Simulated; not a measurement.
Input file for the program: R-PBE0/def2-TZVPPD on PH3 (SMILES P) with ghost functions, monomers drawn apart or pushed together. Files ending in .json are basis or fitting sets from the Basis Set Exchange.

Input for the program:
```yaml
crystal:
  periodic: [false, false, false]
  atoms:
    - {symbol: P, position_ang: [0.13237967, 0.29905406, 0.72384090]}
    - {symbol: H, position_ang: [0.40506531, -0.00991112, -0.63407021]}
    - {symbol: H, position_ang: [1.44015577, 0.79083580, 0.96529953]}
    - {symbol: H, position_ang: [0.44821346, -1.00758304, 1.17497354]}
basis:
  gaussian:
    orbitals: def2-TZVPPD.json
    ghost_atoms:
      - {symbol: C, position_ang: [0.65990671, 0.27282519, 4.03300037]}
      - {symbol: C, position_ang: [-0.73394948, -0.32807191, 4.18872270]}
      - {symbol: H, position_ang: [1.13716911, 0.42791623, 5.00262354]}
      - {symbol: H, position_ang: [0.61966226, 1.23965309, 3.52737735]}
      - {symbol: H, position_ang: [1.31169966, -0.37951535, 3.44817555]}
      - {symbol: H, position_ang: [-0.69433861, -1.29982376, 4.68496006]}
      - {symbol: H, position_ang: [-1.21498260, -0.46929941, 3.21920477]}
      - {symbol: H, position_ang: [-1.37993535, 0.32044323, 4.78369233]}
hamiltonian:
  xc: {name: PBE0}
scf: {lower_state_search: off}
```

Q: Predict the final total energy.

A: -343.0172 hartree.
